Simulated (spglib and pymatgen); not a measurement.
# CsI$_{3}$ structure problem

```yaml
crystal:
  lattice:
    - [11.11705, 0.00000, 0.00000]
    - [0.00000, 7.01240, 0.00000]
    - [0.00000, 0.00000, 10.33271]
  atoms:
    - { symbol: Cs, position: [0.82285, 0.25000, 0.46818] }
    - { symbol: Cs, position: [0.17715, 0.75000, 0.53182] }
    - { symbol: Cs, position: [0.67715, 0.75000, 0.96818] }
    - { symbol: Cs, position: [0.32285, 0.25000, 0.03182] }
    - { symbol: I, position: [0.16563, 0.25000, 0.36411] }
    - { symbol: I, position: [0.83437, 0.75000, 0.63589] }
    - { symbol: I, position: [0.33437, 0.75000, 0.86411] }
    - { symbol: I, position: [0.66563, 0.25000, 0.13589] }
    - { symbol: I, position: [0.37281, 0.25000, 0.55345] }
    - { symbol: I, position: [0.62719, 0.75000, 0.44655] }
    - { symbol: I, position: [0.12719, 0.75000, 0.05345] }
    - { symbol: I, position: [0.87281, 0.25000, 0.94655] }
    - { symbol: I, position: [0.56726, 0.25000, 0.73856] }
    - { symbol: I, position: [0.43274, 0.75000, 0.26144] }
    - { symbol: I, position: [0.93274, 0.75000, 0.23856] }
    - { symbol: I, position: [0.06726, 0.25000, 0.76144] }
```

Question: Give the reciprocal lattice vectors (with 2π) and the volume of the Brillouin zone.

Answer: rows in 1/Å:
```
0.5652  0.0000  0.0000
0.0000  0.8960  0.0000
0.0000  0.0000  0.6081
```

Zone volume 0.3079 Å⁻³.

Question: How many irreducible k-points remain of a Γ-centred 3×5×4 mesh, with time reversal?

Answer: 18 of 60.

Coordinates from mp-22876 of the Materials Project (computed, not measured). By spglib and pymatgen, symprec 0.01 Å.
